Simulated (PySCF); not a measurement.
SMILES CO/C=C\c1cccs1 (C7H8OS) at its GFN2-xTB optimised geometry (Å):

```
17

C     -3.4307    -0.5486     0.0023
O     -2.0265    -0.4919    -0.0096
C     -1.3759    -1.6807    -0.0016
C     -0.0384    -1.7489     0.0013
C      0.8308    -0.6101     0.0000
C      2.2023    -0.6101     0.0000
C      2.7574     0.6827     0.0000
C      1.8091     1.6562     0.0000
S      0.2135     1.0140    -0.0007
H     -3.7787     0.4819    -0.0329
H     -3.8153    -1.0919    -0.8674
H     -3.8020    -1.0260     0.9156
H     -1.9885    -2.5747     0.0003
H      0.4337    -2.7189     0.0049
H      2.7865    -1.5134    -0.0001
H      3.8153     0.8784    -0.0001
H      1.9502     2.7189     0.0004
```

Level of theory: PBE0/def2-SVP (PySCF). Cells within 0.4 Å of a nucleus heavier than hydrogen are left out (blank, or x).

Map of the electron localisation function on the plane z = 0.0 Å:

```
|00000000000000000000000000000|
|00000000000000000000000000000|
|00000000000000000000000000000|
|00000000000000000000000000000|
|00000000000000000000000000000|
|00000000000000000599610000000|
|00000000000000000899940000000|
|00000000000000000999950000000|
|00000000000133201899920000000|
|00000000001467633678500011000|
|000179810016896586xx624898100|
|00089994000497xx78x7859999500|
|00399994010075xx3547xx9999700|
|00189995167126237105xx9999400|
|00038984589602697447974564000|
|000031x38xx60042x67x251000000|
|000034x47x751276x77x484000000|
|00003663267176497458999400000|
|0000132005xx8xx34018999810000|
|00000000799375x97006999800000|
|00000003999724999600798200000|
|00000006999603999900010000000|
|00000004999101999800000000000|
|00000000363000698400000000000|
|00000000000000010000000000000|
|00000000000000000000000000000|
|00000000000000000000000000000|
|00000000000000000000000000000|
|00000000000000000000000000000|
```
Scale: ten equal steps from 0.000 (start of '0') to 1.000 (end of '9'), in the order '0123456789'; x runs from -6.00 to 6.00, y from -6.00 (bottom) to 6.00 (top).
